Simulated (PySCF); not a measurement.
Gas-phase reaction: 6 AlO → 3 Al2O + O3

Energies from PySCF, thermal terms from the rigid-rotor harmonic-oscillator model, ideal gas at 1 bar. Table values come from the NASA 1993 polynomials. After a fit of one offset per element over all species, the range-separated, M06-2X, PBE0/def2-QZVP and CCSD(T)/def2-TZVPP enthalpies, where run, lie to one side of the table for Al2O (-34 kJ/mol), O3 (+19 kJ/mol): a fault of the table's entry, another state or a shared error of the levels is possible; this was not checked at source. † marks an energy on the PBE0/def2-TZVP geometry and frequencies. Open shells (unrestricted): AlO (multiplicity 2); the rest are closed-shell singlets. Strong static correlation: O3. The table's entry may be an old estimate for AlO, Al2O (not checked at source).

LDA/def2-TZVP† gives ΔH°(298 K) = -770.1 kJ.

Q: What does PBE0/def2-SVP† give, and where does the table lie?

A: PBE0/def2-SVP†: -801.1 kJ. Table: -695.4 kJ.
